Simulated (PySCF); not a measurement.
Gas-phase reaction: 2 trisilylamine + 2 NH₂ ⇌ 3 Si₂H₆ + 2 N₂H₂

Computed with PySCF and rigid-rotor harmonic-oscillator thermochemistry at 1 bar. † marks an energy on the PBE0/def2-TZVP geometry and frequencies; other levels use their own. MP2 and CCSD(T) freeze the core. Open shells (unrestricted): NH₂ (multiplicity 2); the rest are closed-shell singlets. MP2 isn't extrapolated to the basis-set limit; its ΔH°(298 K) is 371.8 kJ in def2-SVP and 450.2 kJ in def2-TZVPP. CCSD(T) isn't extrapolated to the basis-set limit. The harmonic model lacks anharmonicity and excited electronic states, which grow with temperature; levels with a mode under 35 cm⁻¹ are left out. Internal rotation in trisilylamine, Si₂H₆ is treated as a harmonic vibration of one conformer, which makes the entropy rough.

ΔH° and ΔS° at 298 K: CCSD(T)/def2-SVP† 327 kJ, 136 J/K; M06-2X/def2-TZVP† 453 kJ, 136 J/K; MP2/def2-SVP† 372 kJ, 136 J/K; PBE0/def2-SVP† 306 kJ, 136 J/K; PBE0/def2-TZVP 367 kJ, 136 J/K; ωB97M-V/def2-TZVP† 415 kJ, 136 J/K.

Question: With the heat capacities included, give log10 K (1 bar) at 1000, 1200, 1400, 2000, 2500 K from CCSD(T)/def2-SVP†, M06-2X/def2-TZVP†, MP2/def2-SVP†, PBE0/def2-SVP†, PBE0/def2-TZVP, ωB97M-V/def2-TZVP†.

Answer: 
```json
[
 {"T (K)": "1000", "CCSD(T)/def2-SVP†": "-10.5", "M06-2X/def2-TZVP†": "-17.0", "MP2/def2-SVP†": "-12.8", "PBE0/def2-SVP†": "-9.4", "PBE0/def2-TZVP": "-12.6", "ωB97M-V/def2-TZVP†": "-15.1"},
 {"T (K)": "1200", "CCSD(T)/def2-SVP†": "-7.8", "M06-2X/def2-TZVP†": "-13.2", "MP2/def2-SVP†": "-9.7", "PBE0/def2-SVP†": "-6.9", "PBE0/def2-TZVP": "-9.5", "ωB97M-V/def2-TZVP†": "-11.6"},
 {"T (K)": "1400", "CCSD(T)/def2-SVP†": "-5.9", "M06-2X/def2-TZVP†": "-10.6", "MP2/def2-SVP†": "-7.5", "PBE0/def2-SVP†": "-5.1", "PBE0/def2-TZVP": "-7.4", "ωB97M-V/def2-TZVP†": "-9.2"},
 {"T (K)": "2000", "CCSD(T)/def2-SVP†": "-2.5", "M06-2X/def2-TZVP†": "-5.8", "MP2/def2-SVP†": "-3.7", "PBE0/def2-SVP†": "-2.0", "PBE0/def2-TZVP": "-3.6", "ωB97M-V/def2-TZVP†": "-4.8"},
 {"T (K)": "2500", "CCSD(T)/def2-SVP†": "-1.0", "M06-2X/def2-TZVP†": "-3.6", "MP2/def2-SVP†": "-1.9", "PBE0/def2-SVP†": "-0.6", "PBE0/def2-TZVP": "-1.8", "ωB97M-V/def2-TZVP†": "-2.9"}
]
```
